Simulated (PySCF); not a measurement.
Gas-phase reaction: GeH2 + GeCl4 = GeH2Cl2 + GeCl2

Computed with PySCF and rigid-rotor harmonic-oscillator thermochemistry at 1 bar. † marks an energy on the PBE0/def2-TZVP geometry and frequencies; other levels use their own. CCSD(T) freezes the core. 6-31G* has spherical d functions here. All species are closed-shell singlets. B3LYP is the form with VWN-RPA correlation. Ge: all electrons, no relativistic terms. GeH2: computed as isolated molecules; such fragments, hydroxides, amides, oligomers or adducts are transient or little studied in the gas. CCSD(T) isn't extrapolated to the basis-set limit; its ΔH°(298 K) is -107.0 kJ in def2-SVP and -117.5 kJ in def2-TZVPP. The harmonic model lacks anharmonicity and excited electronic states, which grow with temperature; levels with a mode under 35 cm⁻¹ are left out.

ΔH° and ΔS° at 298 K: B3LYP/6-31G* -147 kJ, 27 J/K; CCSD(T)/def2-SVP† -107 kJ, 27 J/K; CCSD(T)/def2-TZVPP† -118 kJ, 27 J/K.

With the heat capacities included, give log10 K (1 bar) at 500, 800, 1000, 1200, 1600 K from B3LYP/6-31G*, CCSD(T)/def2-SVP†, CCSD(T)/def2-TZVPP†.


```csv
T (K),B3LYP/6-31G*,CCSD(T)/def2-SVP†,CCSD(T)/def2-TZVPP†
500,16.7,12.5,13.6
800,10.9,8.3,8.9
1000,8.9,6.8,7.4
1200,7.6,5.9,6.3
1600,6.0,4.6,5.0
```
